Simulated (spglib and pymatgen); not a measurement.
Total pair distribution g(r) of the ideal crystal, all pairs weighted alike, broadened by a Gaussian of σ = 0.08 Å:

```
r (Å) | g(r)
      1.7 |  0.00
      1.8 |  0.01
      1.9 | ## 0.19
      2.0 | ############# 1.62
      2.1 | ############################## 3.66
      2.2 | ###################### 2.70
      2.3 | ######## 1.01
      2.4 | ## 0.30
      2.5 | ####### 0.84
      2.6 | ############# 1.59
      2.7 | ########### 1.32
      2.8 | ####### 0.88
      2.9 | ####### 0.82
      3.0 | ####### 0.90
      3.1 | #### 0.46
      3.2 | ##### 0.56
      3.3 | ###### 0.75
      3.4 | ##### 0.58
      3.5 | ###### 0.77
      3.6 | ######### 1.10
      3.7 | ########### 1.32
      3.8 | ######### 1.06
      3.9 | ########## 1.19
      4.0 | ############ 1.51
      4.1 | ########### 1.32
      4.2 | ########### 1.30
      4.3 | ######### 1.11
      4.4 | ####### 0.81
      4.5 | ###### 0.75
      4.6 | ######## 0.95
      4.7 | ########## 1.17
      4.8 | ###### 0.79
      4.9 | #### 0.50
      5.0 | ##### 0.66
      5.1 | ########## 1.16
      5.2 | ########## 1.28
      5.3 | ######## 0.97
      5.4 | ######### 1.09
      5.5 | ######### 1.15
      5.6 | ######## 1.00
      5.7 | ######### 1.14
      5.8 | ########### 1.31
      5.9 | ####### 0.83
      6.0 | ##### 0.58
```

Problem. To which candidate does the pair distribution belong?
A) KSc2F7, Cmmm (No. 65), a = 6.5441 Å, b = 10.5896 Å, c = 4.0483 Å, α = β = γ = 90.00°
B) YOF, R-3m, hexagonal axes (No. 166), a = b = 3.7957 Å, c = 18.8899 Å, α = β = 90.00°, γ = 120.00°
C) ScHO2, Pnma (No. 62), a = 10.3150 Å, b = 3.2196 Å, c = 4.7673 Å, α = β = γ = 90.00°
D) ScOF, P2₁/c (No. 14), a = 5.1843 Å, b = 5.1559 Å, c = 5.2496 Å, α = γ = 90.00°, β = 99.86°

Solution. D, ScOF, P2₁/c (No. 14), a = 5.1843 Å, b = 5.1559 Å, c = 5.2496 Å, α = γ = 90.00°, β = 99.86°

Other candidates: KSc2F7, DFT-relaxed, Materials Project mp-28439; ScHO2, DFT-relaxed, Materials Project mp-625663; YOF, DFT-relaxed, Materials Project mp-3637.

Structure: Materials Project mp-4661, relaxed with DFT. Worked out with spglib and pymatgen to 0.01 Å.
